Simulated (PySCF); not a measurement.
Gas-phase reaction: AlF3 + H2 + NH → AlF3.NH3

Computed with PySCF and rigid-rotor harmonic-oscillator thermochemistry at 1 bar. † marks an energy on the PBE0/def2-TZVP geometry and frequencies; other levels use their own. MP2 and CCSD(T) freeze the core. 6-31G* has spherical d functions here. Open shells (unrestricted): NH (multiplicity 3); the rest are closed-shell singlets. B3LYP is the form with VWN-RPA correlation. Adducts (AlF3.NH3) have no counterpoise correction, and HF, PBE, BLYP, B3LYP and PBE0 lack dispersion. AlF3.NH3: computed as isolated molecules; such fragments, hydroxides, amides, oligomers or adducts are transient or little studied in the gas. MP2 isn't extrapolated to the basis-set limit; its ΔH°(298 K) is -574.8 kJ in def2-SVP and -575.5 kJ in def2-TZVPP. CCSD(T) isn't extrapolated to the basis-set limit; its ΔH°(298 K) is -551.1 kJ in def2-SVP and -549.5 kJ in def2-TZVPP. The harmonic model lacks anharmonicity and excited electronic states, which grow with temperature; levels with a mode under 35 cm⁻¹ are left out. Soft modes under 120 cm⁻¹ make the harmonic entropy rough for AlF3.NH3.

```
level              ΔE electronic, kJ  ΔH°(298 K), kJ  ΔS°(298 K), J/K  ΔG°(1400 K), kJ
-----------------  -----------------  --------------  ---------------  ---------------
B3LYP/def2-TZVP†                -588            -541             -238             -202
CCSD(T)/def2-SVP†               -598            -551             -238             -212
HF/6-31G*                       -440            -389             -244              -40
MP2/def2-SVP†                   -622            -575             -238             -236
MP2/def2-TZVPP†                 -622            -576             -238             -236
PBE0/def2-QZVP†                 -612            -566             -238             -226
PBE0/def2-TZVP                  -610            -563             -238             -224
r2SCAN/def2-TZVP†               -603            -556             -238             -217
LDA/def2-TZVP†                  -731            -685             -238             -345
```
ΔH° is lowest at LDA/def2-TZVP† and highest at HF/6-31G*. No reference value is set beside these.
